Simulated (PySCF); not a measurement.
Gas-phase reaction: 4 AlH₂Cl = 2 AlH₃ + 2 AlCl₂ + H₂

Method: PySCF energies plus ideal-gas RRHO corrections (1 bar). † marks an energy on the PBE0/def2-TZVP geometry and frequencies; other levels use their own. MP2 freezes the core. 6-31G* has spherical d functions here. Open shells (unrestricted): AlCl₂ (multiplicity 2); the rest are closed-shell singlets. B3LYP is the form with VWN-RPA correlation. AlH₂Cl, AlH₃: computed as isolated molecules; such fragments, hydroxides, amides, oligomers or adducts are transient or little studied in the gas. MP2 isn't extrapolated to the basis-set limit.

| level | ΔH°(298 K), kJ |
|---|---|
| B3LYP/6-31G* | ___ |
| HF/6-31G* | 232 |
| MP2/def2-SVP† | 284 |
| MP2/def2-TZVPP† | ___ |
| PBE0/def2-SVP† | 277 |
| PBE0/def2-TZVP | ___ |
| r2SCAN/def2-TZVP† | 252 |
| LDA/def2-TZVP† | ___ |

Q: Fill in the missing entries.

A: 
- B3LYP/6-31G*, ΔH°(298 K), kJ: 261
- MP2/def2-TZVPP†, ΔH°(298 K), kJ: 273
- PBE0/def2-TZVP, ΔH°(298 K), kJ: 260
- LDA/def2-TZVP†, ΔH°(298 K), kJ: 281
